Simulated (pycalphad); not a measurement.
Source of the numbers: pycalphad with the COST 507 light-alloy database (1999); pressure 1 atm. The data set is of 1999 and partly superseded. Phase fractions are per mole of atoms.

### Question
Give the equilibrium state of Ti-73.3Fe (at.%) at 1250 K.

### Answer
```
T = 1250.00 K, P = 101325 Pa, N = 1 mol of atoms
G = -80254 J/mol, H = 11187 J/mol, S = 73.15 J/(mol K)  (SER reference)
chemical potentials (J/mol): Ti -132818, Fe -61107
phase             fraction      x(Ti)      x(Fe)
LAVES_C14           0.9688     0.2740     0.7260
BCC_A2              0.0312     0.0495     0.9505
```

### Question
Give the equilibrium state of Ti-73.3Fe (at.%) at 1625 K.

### Answer
```
T = 1625.00 K, P = 101325 Pa, N = 1 mol of atoms
G = -109497 J/mol, H = 28522 J/mol, S = 84.93 J/(mol K)  (SER reference)
chemical potentials (J/mol): Ti -148093, Fe -95438
phase             fraction      x(Ti)      x(Fe)
LAVES_C14           0.7670     0.2894     0.7106
LIQUID              0.2330     0.1932     0.8068
```

Database names, with the compositions (at.%) that they take in these runs: LAVES_C14: Fe 67-73 Ti 27-33. BCC_A2 is bcc.
